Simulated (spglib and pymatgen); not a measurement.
This cell was written in a non-standard basis with a shifted origin.

```cif
data_As4Lu2Ni8
_chemical_formula_sum 'As4 Lu2 Ni8'
_space_group_name_H-M_alt 'P 1'
_space_group_IT_number 1
_cell_length_a 3.71522
_cell_length_b 8.04953
_cell_length_c 8.04953
_cell_angle_alpha 77.700
_cell_angle_beta 62.513
_cell_angle_gamma 62.513
loop_
_space_group_symop_operation_xyz
  'x, y, z'
loop_
_atom_site_label
_atom_site_type_symbol
_atom_site_fract_x
_atom_site_fract_y
_atom_site_fract_z
_atom_site_occupancy
As1 As 0.18644 0.27309 0.67738 1
As2 As 0.12204 0.33749 0.17738 1
As3 As 0.12204 0.77309 0.74178 1
As4 As 0.05764 0.83749 0.24178 1
Lu1 Lu 0.12204 0.05529 0.45958 1
Lu2 Lu 0.62204 0.55529 0.95958 1
Ni1 Ni 0.87928 0.70991 0.54772 1
Ni2 Ni 0.68852 0.90067 0.04772 1
Ni3 Ni 0.55556 0.20991 0.87144 1
Ni4 Ni 0.68852 0.64343 0.30496 1
Ni5 Ni 0.36480 0.96715 0.80496 1
Ni6 Ni 0.36480 0.40067 0.37144 1
Ni7 Ni 0.87928 0.14343 0.11420 1
Ni8 Ni 0.55556 0.46715 0.61420 1
```

Task: Determine the space group and list the independent atoms.

Result: Tetragonal, point group 4/mmm, Pearson symbol tP14; the primitive cell holds 14 atoms. Sites, in one of the equivalent choices of origin:

Space group P4₂/mnm (No. 136); a = b = 7.141 Å, c = 3.715 Å, α = β = γ = 90.00°

```json
[
 {"atom": "Lu", "site": "2b", "symmetry": "m.mm", "x": "0.0000", "y": "0.0000", "z": "0.5000"},
 {"atom": "Ni", "site": "8i", "symmetry": "m..", "x": "0.0881", "y": "0.3454", "z": "0.0000"},
 {"atom": "As", "site": "4g", "symmetry": "m.2m", "x": "0.2822", "y": "0.2822", "z": "0.5000"}
]
```

Coordinates from mp-1104964 of the Materials Project (computed, not measured). Worked out with spglib and pymatgen to 0.01 Å.
